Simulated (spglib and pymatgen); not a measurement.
Space group P4/mmm (No. 123); a = 4.299 Å, b = 4.299 Å, c = 11.254 Å, α = 90.00°, β = 90.00°, γ = 90.00°

```json
[
 {"atom": "Sm", "site": "2g", "symmetry": "4mm", "x": "0.0000", "y": "0.0000", "z": "0.3038"},
 {"atom": "Ga", "site": "4i", "symmetry": "2mm.", "x": "0.0000", "y": "0.5000", "z": "0.1140"},
 {"atom": "Ga", "site": "2e", "symmetry": "mmm.", "x": "0.0000", "y": "0.5000", "z": "0.5000"},
 {"atom": "Ga", "site": "2h", "symmetry": "4mm", "x": "0.5000", "y": "0.5000", "z": "0.2994"},
 {"atom": "Co", "site": "1a", "symmetry": "4/mmm", "x": "0.0000", "y": "0.0000", "z": "0.0000"}
]
```

In the conventional cell, repeated periodically, the Ga atom at (0.5000, 0.5000, 0.2994) of the first cell is replaced by Sc; no atom relaxes.

Question: Which space group has the crystal after this change?

Answer: Tetragonal, point group 4mm (order 8, from 16), Pearson symbol tP11. Geometry alone; nothing is said of energy. Sites in one of the equivalent settings:

Space group P4mm (No. 99); a = 4.299 Å, b = 4.299 Å, c = 11.254 Å, α = 90.00°, β = 90.00°, γ = 90.00°

| atom | site | symmetry | x | y | z |
|---|---|---|---|---|---|
| Sm | 1a | 4mm | 0.0000 | 0.0000 | 0.6962 |
| Sm | 1a | 4mm | 0.0000 | 0.0000 | 0.3038 |
| Ga | 2c | 2mm. | 0.0000 | 0.5000 | 0.8860 |
| Ga | 2c | 2mm. | 0.0000 | 0.5000 | 0.1140 |
| Ga | 2c | 2mm. | 0.0000 | 0.5000 | 0.5000 |
| Ga | 1b | 4mm | 0.5000 | 0.5000 | 0.7006 |
| Sc | 1b | 4mm | 0.5000 | 0.5000 | 0.2995 |
| Co | 1a | 4mm | 0.0000 | 0.0000 | 0.0000 |

Coordinates from mp-1101871 of the Materials Project (computed, not measured). By spglib and pymatgen, symprec 0.01 Å.
